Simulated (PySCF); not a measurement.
Gas-phase reaction: 3 SnH₃Cl ⇌ 2 SnH₄ + SnHCl + Cl₂

Computed with PySCF and rigid-rotor harmonic-oscillator thermochemistry at 1 bar. † marks an energy on the PBE0/def2-TZVP geometry and frequencies. CCSD(T) freezes the core. All species are closed-shell singlets. B3LYP is the form with VWN-RPA correlation. Sn: scalar-relativistic def2 core potential, no spin-orbit coupling. SnH₃Cl, SnHCl: computed as isolated molecules; such fragments, hydroxides, amides, oligomers or adducts are transient or little studied in the gas. CCSD(T) isn't extrapolated to the basis-set limit; its ΔH°(298 K) is 372.7 kJ in def2-SVP and 367.8 kJ in def2-TZVPP. The harmonic model lacks anharmonicity and excited electronic states, which grow with temperature; levels with a mode under 35 cm⁻¹ are left out.

ΔH° and ΔS° at 298 K: B3LYP/def2-TZVP† 332 kJ, 125 J/K; BLYP/def2-TZVP† 302 kJ, 125 J/K; CCSD(T)/def2-SVP† 373 kJ, 125 J/K.

### Question
With the heat capacities included, give log10 K (1 bar) at 500, 600, 800, 1400, 2500 K from B3LYP/def2-TZVP†, BLYP/def2-TZVP†, CCSD(T)/def2-SVP†.

### Answer
```json
[
 {"T (K)": "500", "B3LYP/def2-TZVP†": "-28.1", "BLYP/def2-TZVP†": "-25.1", "CCSD(T)/def2-SVP†": "-32.4"},
 {"T (K)": "600", "B3LYP/def2-TZVP†": "-22.4", "BLYP/def2-TZVP†": "-19.8", "CCSD(T)/def2-SVP†": "-26.0"},
 {"T (K)": "800", "B3LYP/def2-TZVP†": "-15.2", "BLYP/def2-TZVP†": "-13.3", "CCSD(T)/def2-SVP†": "-17.9"},
 {"T (K)": "1400", "B3LYP/def2-TZVP†": "-6.2", "BLYP/def2-TZVP†": "-5.1", "CCSD(T)/def2-SVP†": "-7.7"},
 {"T (K)": "2500", "B3LYP/def2-TZVP†": "-1.0", "BLYP/def2-TZVP†": "-0.4", "CCSD(T)/def2-SVP†": "-1.8"}
]
```
